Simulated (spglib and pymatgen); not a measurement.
**Bi₄Te₃ structure problem**

```cif
data_Bi12Te9
_chemical_formula_sum 'Bi12 Te9'
_space_group_name_H-M_alt 'R-3m :H'
_space_group_IT_number 166
_space_group_name_Hall '-R 3 2"'
_cell_length_a 4.47102
_cell_length_b 4.47102
_cell_length_c 43.51665
_cell_angle_alpha 90.000
_cell_angle_beta 90.000
_cell_angle_gamma 120.000
loop_
_atom_site_label
_atom_site_type_symbol
_atom_site_symmetry_multiplicity
_atom_site_Wyckoff_symbol
_atom_site_fract_x
_atom_site_fract_y
_atom_site_fract_z
_atom_site_occupancy
Bi1 Bi 6 c 0.00000 0.00000 0.28692 1
Bi2 Bi 6 c 0.00000 0.00000 0.14779 1
Te1 Te 3 a 0.00000 0.00000 0.00000 1
Te2 Te 6 c 0.00000 0.00000 0.41864 1
```

Task: Compute the powder pattern for Ag Kα radiation (λ = 0.560885 Å).

Result: Simulated powder pattern, Ag Kα, λ = 0.560885 Å (kinematic, ideal powder, no thermal factors, no anomalous dispersion; the 30 strongest lines at most, above 1 %, up to 2θ = 30°):

```
2θ (°)  I/Imax (%)                      hkl
------  ----------  -----------------------
4.43           1.8                   (0006)
6.65           9.7                   (0009)
8.44           5.5               (0 1 -1 2)
9.79           100               (1 0 -1 7)
13.29           40              (0 1 -1 14)
14.41           40               (1 1 -2 0)
14.48          9.3              (1 0 -1 16)
15.56          6.6               (0 0 0 21)
15.89          7.5               (1 1 -2 9)
17.00          1.9              (0 1 -1 20)
17.45           23               (0 2 -2 7)
18.99          7.0              (0 1 -1 23)
19.65           14              (2 0 -2 14)
20.48          3.7              (0 2 -2 16)
21.27           17              (1 1 -2 21)
22.30          2.0    (0 0 0 30)+(2 1 -3 4)
22.42          4.8              (1 0 -1 28)
22.71           22               (2 1 -3 7)
23.92          3.6              (2 0 -2 23)
24.46           15              (1 2 -3 14)
24.77          2.5              (1 1 -2 27)
25.10          8.6               (3 0 -3 0)
25.14          4.1              (2 1 -3 16)
25.99          1.9    (3 0 -3 9)+(0 3 -3 9)
26.65          6.6              (1 1 -2 30)
26.76          2.8              (0 2 -2 28)
28.04          4.5              (1 2 -3 23)
28.86          2.8              (1 0 -1 37)
29.06          5.4               (2 2 -4 0)
29.66          6.1  (3 0 -3 21)+(0 3 -3 21)
```

The structure is the DFT-relaxed one (GGA, GGA+U or r2SCAN) of Materials Project entry mp-28229. (spglib and pymatgen; tolerance 0.01 Å.)
